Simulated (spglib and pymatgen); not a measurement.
Total pair distribution g(r) of the ideal crystal, all pairs weighted alike, broadened by a Gaussian of σ = 0.08 Å:

```tsv
r (Å)	g(r)
0.9	0.00
1.0	0.15
1.1	1.43
1.2	2.96
1.3	1.30
1.4	0.12
1.5	0.06
1.6	0.90
1.7	2.76
1.8	1.80
1.9	0.25
2.0	0.01
2.1	0.00
2.2	0.00
2.3	0.08
2.4	0.32
2.5	0.33
2.6	0.86
2.7	2.45
2.8	2.21
2.9	1.05
3.0	0.49
3.1	1.51
3.2	2.16
3.3	2.04
3.4	1.38
3.5	0.64
3.6	0.40
3.7	0.79
3.8	1.24
3.9	0.60
4.0	0.18
4.1	0.10
4.2	0.02
4.3	0.11
4.4	0.83
4.5	1.79
4.6	1.56
4.7	0.92
4.8	0.51
4.9	0.76
5.0	1.36
5.1	1.06
5.2	0.67
5.3	0.92
5.4	1.41
5.5	2.05
5.6	2.04
5.7	1.08
5.8	0.19
5.9	0.54
6.0	1.40
```

Pick the candidate that matches the pair distribution.
A) CsBH4, F-43m (No. 216), a = b = c = 7.3320 Å, α = β = γ = 90.00°
B) K(BH)3, Fm-3m (No. 225), a = b = c = 8.8999 Å, α = β = γ = 90.00°
C) KHO, Cmc2₁ (No. 36), a = 3.9181 Å, b = 10.3626 Å, c = 3.9730 Å, α = β = γ = 90.00°
D) K2H6Pt, Fm-3m (No. 225), a = b = c = 8.1200 Å, α = β = γ = 90.00°

B, K(BH)3, Fm-3m (No. 225), a = b = c = 8.8999 Å, α = β = γ = 90.00°

Other candidates: CsBH4, DFT-relaxed, Materials Project mp-1225884; K2H6Pt, DFT-relaxed, Materials Project mp-643279; KHO, DFT-relaxed, Materials Project mp-626785.

Coordinates from mp-23950 of the Materials Project (computed, not measured). (spglib and pymatgen; tolerance 0.01 Å.)
